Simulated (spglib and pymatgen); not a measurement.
The cell below is in an arbitrary setting: basis, origin, orientation and order of atoms are not standard.

```
CELL_PARAMETERS angstrom
     -2.99278    -7.77561    12.31640
     -9.23377    11.91447    -3.69813
     -6.58486    -9.50987    10.34869
ATOMIC_POSITIONS crystal
  Dy 0.19666 0.81503 0.61820
  Dy 0.16851 0.46293 0.97030
  Dy 0.16851 0.13898 0.29425
  I  0.52756 0.37797 0.05526
  I  0.19553 0.93396 0.49927
  I  0.81059 0.89999 0.53324
  I  0.52756 0.58299 0.85024
  I  0.99276 0.96308 0.97015
  I  0.19553 0.69497 0.73826
  I  0.81059 0.34400 0.08923
  I  0.52046 0.31488 0.61835
  I  0.52046 0.13898 0.79425
  I  0.40796 0.67068 0.26255
  I  0.81286 0.60728 0.32595
  I  0.81286 0.13898 0.79425
  K  0.91116 0.42228 0.51095
  K  0.34456 0.80564 0.12759
  K  0.06126 0.85568 0.07755
  K  0.06126 0.13898 0.79425
  K  0.34456 0.47231 0.46092
```

### Question
Find the space group, the conventional cell and the occupied Wyckoff positions.

### Answer
Hexagonal, point group -6m2, Pearson symbol hP20; the primitive cell holds 20 atoms. Sites, in one of the equivalent choices of origin:

Space group P-62m (No. 189); a = b = 14.8698 Å, c = 4.4478 Å, α = β = 90.00°, γ = 120.00°

```csv
atom,site,symmetry,x,y,z
K,3g,m2m,0.2833,0.2833,0.5000
K,2d,-6..,0.3333,0.6667,0.5000
Dy,3f,m2m,0.0000,0.3239,0.0000
I,3g,m2m,0.8241,0.8241,0.5000
I,6j,m..,0.2390,0.4440,0.0000
I,3g,m2m,0.5317,0.5317,0.5000
```

Coordinates from mp-30189 of the Materials Project (computed, not measured). Worked out with spglib and pymatgen to 0.01 Å.
